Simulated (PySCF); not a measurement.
Gas-phase reaction: 2 AgF + 2 Cl → 2 AgCl + F2

Method: PySCF energies plus ideal-gas RRHO corrections (1 bar). † marks an energy on the PBE0/def2-TZVP geometry and frequencies; other levels use their own. MP2 and CCSD(T) freeze the core. Open shells (unrestricted): Cl (multiplicity 2, electronic degeneracy 6); the rest are closed-shell singlets. Spin-orbit splitting is ignored; it lowers the true energy and changes the entropy of Cl. Ag: scalar-relativistic def2 core potential, no spin-orbit coupling. MP2 isn't extrapolated to the basis-set limit; its ΔH°(298 K) is -87.0 kJ in def2-SVP and -108.5 kJ in def2-TZVPP. CCSD(T) isn't extrapolated to the basis-set limit; its ΔH°(298 K) is -88.0 kJ in def2-SVP and -100.8 kJ in def2-TZVPP. The harmonic model lacks anharmonicity and excited electronic states, which grow with temperature; levels with a mode under 35 cm⁻¹ are left out. Warning, large T1 diagnostic: AgF (CCSD(T)/def2-TZVPP†).

ΔH° and ΔS° at 298 K: CCSD(T)/def2-TZVPP† -101 kJ, -114 J/K; MP2/def2-SVP† -87 kJ, -114 J/K; PBE/def2-TZVP† -143 kJ, -114 J/K; PBE0/def2-TZVP -128 kJ, -114 J/K.

Task: With the heat capacities included, give log10 K (1 bar) at 600, 800, 1400, 1600, 1800 K from CCSD(T)/def2-TZVPP†, MP2/def2-SVP†, PBE/def2-TZVP†, PBE0/def2-TZVP.

Result: 
```
T (K)  CCSD(T)/def2-TZVPP†  MP2/def2-SVP†  PBE/def2-TZVP†  PBE0/def2-TZVP
-----  -------------------  -------------  --------------  --------------
600                    2.8            1.6             6.5             5.1
800                    0.5           -0.4             3.3             2.3
1400                  -2.5           -3.0            -0.9            -1.5
1600                  -3.0           -3.4            -1.6            -2.1
1800                  -3.4           -3.8            -2.1            -2.6
```
